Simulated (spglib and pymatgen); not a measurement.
Simulated powder pattern, Cu Kα, λ = 1.54184 Å (kinematic, ideal powder, no thermal factors, no anomalous dispersion; the 14 strongest lines at most, above 1 %, up to 2θ = 90°):

| 2θ (°) | I/Imax (%) |
|---|---|
| 27.64 | 18 |
| 34.85 | 35 |
| 35.66 | 65 |
| 39.49 | 96 |
| 40.22 | 49 |
| 44.38 | 21 |
| 45.05 | 100 |
| 45.70 | 92 |
| 54.25 | 31 |
| 70.14 | 24 |
| 72.12 | 30 |
| 76.00 | 21 |
| 82.66 | 29 |
| 85.48 | 17 |

Question: Pick the candidate that matches the pattern.
A) Sc(VGa2)2, I4/mmm (No. 139), a = b = 6.4543 Å, c = 5.1488 Å, α = β = γ = 90.00°
B) ScGaPt, Pnma (No. 62), a = 6.3460 Å, b = 4.3434 Å, c = 7.5251 Å, α = β = γ = 90.00°
C) ScGaPd, Pnma (No. 62), a = 6.5176 Å, b = 4.2539 Å, c = 7.5347 Å, α = β = γ = 90.00°

Answer: A, Sc(VGa2)2, I4/mmm (No. 139), a = b = 6.4543 Å, c = 5.1488 Å, α = β = γ = 90.00°

Other candidates: ScGaPd, DFT-relaxed, Materials Project mp-1095544; ScGaPt, DFT-relaxed, Materials Project mp-1102184.

Coordinates from mp-1025365 of the Materials Project (computed, not measured). (spglib and pymatgen; tolerance 0.01 Å.)
